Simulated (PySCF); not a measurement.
Gas-phase reaction: 4 C2HF + 6 H2 → 2 CH3CHF2 + C4H8 (trans-2-butene)

Method: PySCF energies plus ideal-gas RRHO corrections (1 bar). † marks an energy on the PBE0/def2-TZVP geometry and frequencies. MP2 and CCSD(T) freeze the core. All species are closed-shell singlets. MP2 isn't extrapolated to the basis-set limit; its ΔH°(298 K) is -1466.0 kJ in def2-SVP and -1439.3 kJ in def2-TZVPP. CCSD(T) isn't extrapolated to the basis-set limit. The harmonic model lacks anharmonicity and excited electronic states, which grow with temperature; levels with a mode under 35 cm⁻¹ are left out. Internal rotation in CH3CHF2, C4H8 (trans-2-butene) is treated as a harmonic vibration of one conformer, which makes the entropy rough.

ΔH° and ΔS° at 298 K: CCSD(T)/def2-SVP† -1477 kJ, -845 J/K; M06-2X/def2-TZVP† -1425 kJ, -845 J/K; MP2/def2-SVP† -1466 kJ, -845 J/K; PBE/def2-TZVP† -1440 kJ, -845 J/K.

Q: With the heat capacities included, give log10 K (1 bar) at 800, 1000, 1800, 2000, 2500 K from CCSD(T)/def2-SVP†, M06-2X/def2-TZVP†, MP2/def2-SVP†, PBE/def2-TZVP†.

A: 
| T (K) | CCSD(T)/def2-SVP† | M06-2X/def2-TZVP† | MP2/def2-SVP† | PBE/def2-TZVP† |
|---|---|---|---|---|
| 800 | 50.1 | 46.7 | 49.4 | 47.7 |
| 1000 | 30.2 | 27.5 | 29.6 | 28.3 |
| 1800 | -5.0 | -6.5 | -5.3 | -6.0 |
| 2000 | -9.3 | -10.6 | -9.6 | -10.3 |
| 2500 | -17.0 | -18.0 | -17.2 | -17.7 |
